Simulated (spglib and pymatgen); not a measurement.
Space group Pm-3m (No. 221); a = b = c = 4.734 Å, α = β = γ = 90.00°

```csv
atom,site,symmetry,x,y,z
Ce,3c,4/mm.m,0.0000,0.5000,0.5000
Al,1a,m-3m,0.0000,0.0000,0.0000
```

In a 2×2×2 supercell of the conventional cell, repeated periodically, the Al atom at (0.0000, 0.0000, 0.0000) of the first cell is removed; no atom relaxes.

Which space group has the crystal after this change?

Cubic, point group m-3m (order 48, from 48), Pearson symbol cP31. (No energy is implied.) Sites in one of the equivalent settings:

Space group Pm-3m (No. 221); a = b = c = 9.468 Å, α = β = γ = 90.00°

```tsv
atom	site	symmetry	x	y	z
Ce	12i	m.m2	0.0000	0.2500	0.2500
Ce	12j	m.m2	0.2500	0.2500	0.5000
Al	3d	4/mm.m	0.0000	0.0000	0.5000
Al	3c	4/mm.m	0.0000	0.5000	0.5000
Al	1b	m-3m	0.5000	0.5000	0.5000
```

Coordinates from mp-2413 of the Materials Project (computed, not measured). Analysis: spglib and pymatgen, 0.01 Å.
